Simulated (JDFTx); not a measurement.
An input for a modified build of JDFTx (Ni(111), linear PCM (GLSSA13), water, 1 M NaCl; bohr, hartree) and the course of its log:

```
lattice \
  4.6436280312 2.3218140250 0.0000000000 \
  0.0000000000 4.0214998419 0.0000000000 \
  0.0000000000 0.0000000000 45.3534269910
coords-type Lattice
ion Ni 0.6666666667 0.6666666667 -0.1671982320 0
ion Ni 0.0000000001 0.0000000001 -0.0835991160 0
ion Ni 0.3333333334 0.3333333334 0.0000000000 0
ion Ni 0.6666666667 0.6666666667 0.0835991160 0
ion Ni 0.0000000001 0.0000000001 0.1671982320 0
ion-species pseudo/ni_pbe_v1.4.upf
elec-cutoff 20 100
elec-ex-corr gga-PBE
coulomb-interaction Slab 001
coulomb-truncation-embed 0 0 0
kpoint-folding 12 12 1
elec-smearing Fermi 0.004
elec-n-bands 61
spintype z-spin
elec-initial-magnetization 3.5 no
initial-magnetic-moments Ni 0.7 0.7 0.7 0.7 0.7
electronic-scf nIterations 100 energyDiffThreshold 1e-08 mixFraction 0.3
fluid LinearPCM
pcm-variant GLSSA13
fluid-solvent H2O
fluid-cation Na+ 1
fluid-anion Cl- 1
fluid-minimize nIterations 400 knormThreshold 1e-11
wavefunction read vac.wfns
elec-initial-eigenvals vac.eigenvals
dump-name f0.$VAR
dump End State Ecomponents EigStats BandEigs Forces ElecDensity IonicPositions Fillings Kpoints Dtot FluidDebug BoundCharge FluidDensity
```

```
[one cycle in 5 is shown, and the last three; fluid-solver lines are left out]
	FillingsUpdate:  mu: -0.177344899  nElectrons: 90.000000  magneticMoment: [ Abs: 3.88138  Tot: +3.37200 ]
SCF: Cycle:  0   F: -856.147759473047358   dF: +7.492e-05   |Residual|: 3.959e-03   |deigs|: 2.903e-05
	FillingsUpdate:  mu: -0.177442607  nElectrons: 90.000000  magneticMoment: [ Abs: 3.88252  Tot: +3.37214 ]
SCF: Cycle:  5   F: -856.147837245496135   dF: +3.172e-07   |Residual|: 3.614e-04   |deigs|: 3.416e-05
	FillingsUpdate:  mu: -0.177492338  nElectrons: 90.000000  magneticMoment: [ Abs: 3.88227  Tot: +3.37240 ]
SCF: Cycle: 10   F: -856.147836278133809   dF: +1.385e-06   |Residual|: 5.149e-04   |deigs|: 3.157e-05
	FillingsUpdate:  mu: -0.177531205  nElectrons: 90.000000  magneticMoment: [ Abs: 3.88215  Tot: +3.37255 ]
SCF: Cycle: 15   F: -856.147837573763240   dF: +5.624e-08   |Residual|: 1.482e-04   |deigs|: 4.731e-05
	FillingsUpdate:  mu: -0.177516822  nElectrons: 90.000000  magneticMoment: [ Abs: 3.88215  Tot: +3.37258 ]
SCF: Cycle: 20   F: -856.147837666960186   dF: -4.205e-08   |Residual|: 3.366e-05   |deigs|: 1.953e-05
	FillingsUpdate:  mu: -0.177538841  nElectrons: 90.000000  magneticMoment: [ Abs: 3.88213  Tot: +3.37257 ]
SCF: Cycle: 25   F: -856.147837630535037   dF: -8.461e-08   |Residual|: 9.121e-05   |deigs|: 1.839e-05
	FillingsUpdate:  mu: -0.177526260  nElectrons: 90.000000  magneticMoment: [ Abs: 3.88213  Tot: +3.37257 ]
SCF: Cycle: 30   F: -856.147837664628241   dF: -3.134e-08   |Residual|: 6.118e-05   |deigs|: 2.256e-05
	FillingsUpdate:  mu: -0.177529023  nElectrons: 90.000000  magneticMoment: [ Abs: 3.88213  Tot: +3.37255 ]
SCF: Cycle: 35   F: -856.147837662511051   dF: -7.988e-09   |Residual|: 6.285e-05   |deigs|: 3.296e-05
	FillingsUpdate:  mu: -0.177537303  nElectrons: 90.000000  magneticMoment: [ Abs: 3.88213  Tot: +3.37255 ]
SCF: Cycle: 40   F: -856.147837592091605   dF: +4.269e-08   |Residual|: 1.302e-04   |deigs|: 6.183e-06
	FillingsUpdate:  mu: -0.177529451  nElectrons: 90.000000  magneticMoment: [ Abs: 3.88213  Tot: +3.37254 ]
SCF: Cycle: 45   F: -856.147837513737386   dF: +1.476e-07   |Residual|: 1.880e-04   |deigs|: 1.296e-05
	FillingsUpdate:  mu: -0.177550276  nElectrons: 90.000000  magneticMoment: [ Abs: 3.88213  Tot: +3.37255 ]
SCF: Cycle: 50   F: -856.147837664015128   dF: -6.497e-08   |Residual|: 4.503e-05   |deigs|: 1.372e-05
	FillingsUpdate:  mu: -0.177548823  nElectrons: 90.000000  magneticMoment: [ Abs: 3.88213  Tot: +3.37255 ]
SCF: Cycle: 55   F: -856.147837663314021   dF: -9.722e-08   |Residual|: 5.500e-05   |deigs|: 1.774e-05
	FillingsUpdate:  mu: -0.177556456  nElectrons: 90.000000  magneticMoment: [ Abs: 3.88213  Tot: +3.37255 ]
SCF: Cycle: 60   F: -856.147837561030315   dF: +7.659e-08   |Residual|: 1.541e-04   |deigs|: 2.378e-05
	FillingsUpdate:  mu: -0.177528534  nElectrons: 90.000000  magneticMoment: [ Abs: 3.88213  Tot: +3.37255 ]
SCF: Cycle: 65   F: -856.147837651713644   dF: -2.487e-08   |Residual|: 8.773e-05   |deigs|: 1.759e-05
	FillingsUpdate:  mu: -0.177537988  nElectrons: 90.000000  magneticMoment: [ Abs: 3.88213  Tot: +3.37255 ]
SCF: Cycle: 70   F: -856.147837664144049   dF: -2.467e-08   |Residual|: 5.613e-05   |deigs|: 2.495e-05
	FillingsUpdate:  mu: -0.177534652  nElectrons: 90.000000  magneticMoment: [ Abs: 3.88213  Tot: +3.37255 ]
SCF: Cycle: 75   F: -856.147837568742602   dF: +9.347e-08   |Residual|: 1.497e-04   |deigs|: 1.472e-05
	FillingsUpdate:  mu: -0.177521040  nElectrons: 90.000000  magneticMoment: [ Abs: 3.88214  Tot: +3.37255 ]
SCF: Cycle: 80   F: -856.147836995006287   dF: +6.642e-07   |Residual|: 3.673e-04   |deigs|: 1.966e-05
	FillingsUpdate:  mu: -0.177537190  nElectrons: 90.000000  magneticMoment: [ Abs: 3.88214  Tot: +3.37254 ]
SCF: Cycle: 85   F: -856.147837670067133   dF: -2.213e-08   |Residual|: 2.181e-05   |deigs|: 7.522e-06
	FillingsUpdate:  mu: -0.177542478  nElectrons: 90.000000  magneticMoment: [ Abs: 3.88213  Tot: +3.37254 ]
SCF: Cycle: 90   F: -856.147837643699177   dF: -3.187e-07   |Residual|: 1.112e-04   |deigs|: 1.550e-05
	FillingsUpdate:  mu: -0.177537837  nElectrons: 90.000000  magneticMoment: [ Abs: 3.88213  Tot: +3.37254 ]
SCF: Cycle: 95   F: -856.147837588945436   dF: +4.103e-08   |Residual|: 1.401e-04   |deigs|: 6.064e-06
	FillingsUpdate:  mu: -0.177528397  nElectrons: 90.000000  magneticMoment: [ Abs: 3.88213  Tot: +3.37255 ]
SCF: Cycle: 97   F: -856.147837486939466   dF: +1.675e-07   |Residual|: 1.999e-04   |deigs|: 1.658e-05
	FillingsUpdate:  mu: -0.177541848  nElectrons: 90.000000  magneticMoment: [ Abs: 3.88213  Tot: +3.37254 ]
SCF: Cycle: 98   F: -856.147837659768243   dF: -1.728e-07   |Residual|: 7.746e-05   |deigs|: 1.672e-05
	FillingsUpdate:  mu: -0.177549280  nElectrons: 90.000000  magneticMoment: [ Abs: 3.88213  Tot: +3.37254 ]
SCF: Cycle: 99   F: -856.147837492873236   dF: +1.669e-07   |Residual|: 1.969e-04   |deigs|: 8.184e-06
SCF: None of the convergence criteria satisfied after 100 iterations.
IonicMinimize: Iter:   0  F: -856.147837492873236  |grad|_K:  0.000e+00
IonicMinimize: Converged (|grad|_K<1.000000e-04).
```

This run gave no converged result. The loop ran out of cycles short of its threshold. It has stalled and not diverged: the last ten energies span 4e-07 Ha, so the total is near its end, but levels, forces and charges aren't shown converged.
